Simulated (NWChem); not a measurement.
System: CH₃ClO₃Si; SMILES Cl[Si]1(O)OCO1

Input file for NWChem:

```
start job
memory heap 200 mb stack 900 mb global 1100 mb
geometry units angstroms noautosym nocenter noautoz
  O      1.900755    -0.448721     0.000000
  Si     0.304337    -0.039731     0.000000
  Cl    -0.683156    -1.829691     0.000000
  O     -0.246912     1.112819    -1.118399
  C     -0.692410     1.901533     0.000000
  O     -0.246912     1.112819     1.118399
  H      2.514205     0.308546     0.000000
  H     -0.207733     2.904804     0.000000
  H     -1.801373     2.006200     0.000000
end
basis spherical
  * library sto-3g
end
dft
  xc b3lyp
  iterations 150
end
cosmo
  do_cosmo_smd true
  solvent water
end
task dft energy
```

All runs use the structure optimised with PBE-D3(BJ)/def2-SVP. Solvent: water.

Solvent water, SMD (1 M gas to 1 M solution), gas-phase geometry. Reactions with the solvent are ignored.

What results follow from this input? (B3LYP/STO-3G, SMD on the gas-phase geometry.) Quantities: basis functions; solvation free energy (kcal/mol); cavity-dispersion-structure term (kcal/mol); dipole in solution (D).

The number of basis functions is 41, the solvation free energy (kcal/mol) comes out as -6.0 and the cavity-dispersion-structure term (kcal/mol) is 2.2. The dipole in solution (D) is 3.64.
